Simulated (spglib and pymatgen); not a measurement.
Total pair distribution g(r) of the ideal crystal, all pairs weighted alike, broadened by a Gaussian of σ = 0.08 Å:

```
r (Å) | g(r)
      2.2 |  0.00
      2.3 |  0.01
      2.4 | # 0.20
      2.5 | ####### 1.18
      2.6 | ################### 3.03
      2.7 | ############################## 4.74
      2.8 | ############################# 4.53
      2.9 | ################## 2.91
      3.0 | ######### 1.35
      3.1 | #### 0.59
      3.2 | # 0.24
      3.3 |  0.07
      3.4 |  0.02
      3.5 | # 0.12
      3.6 | ## 0.31
      3.7 | ### 0.43
      3.8 | ### 0.54
      3.9 | ######## 1.21
      4.0 | ####### 1.05
      4.1 | ### 0.46
      4.2 | ## 0.36
      4.3 | ## 0.29
      4.4 | ## 0.24
      4.5 | #### 0.69
      4.6 | ######## 1.23
      4.7 | ############### 2.33
      4.8 | ##################### 3.35
      4.9 | ############### 2.34
      5.0 | ######## 1.20
      5.1 | #### 0.65
      5.2 | ### 0.49
      5.3 | ### 0.49
      5.4 | #### 0.67
      5.5 | ####### 1.07
      5.6 | ######## 1.23
      5.7 | ###### 1.00
      5.8 | #### 0.63
      5.9 | ## 0.31
      6.0 | ### 0.52
```

Task: Pick the candidate that matches the pair distribution.
A) GaPt2, Pmma (No. 51), a = 16.5708 Å, b = 3.9226 Å, c = 5.5208 Å, α = β = γ = 90.00°
B) GaP, P6₃mc (No. 186), a = b = 3.8417 Å, c = 6.3329 Å, α = β = 90.00°, γ = 120.00°
C) GaN, F-43m (No. 216), a = b = c = 4.5070 Å, α = β = γ = 90.00°
D) GaAs, P6₃mc (No. 186), a = b = 3.9936 Å, c = 6.5861 Å, α = β = 90.00°, γ = 120.00°

Result: A, GaPt2, Pmma (No. 51), a = 16.5708 Å, b = 3.9226 Å, c = 5.5208 Å, α = β = γ = 90.00°

Other candidates: GaAs, DFT-relaxed, Materials Project mp-8883; GaP, DFT-relaxed, Materials Project mp-8882; GaN, DFT-relaxed, Materials Project mp-830.

The structure is the DFT-relaxed one (GGA, GGA+U or r2SCAN) of Materials Project entry mp-2223. Analysis: spglib and pymatgen, 0.01 Å.
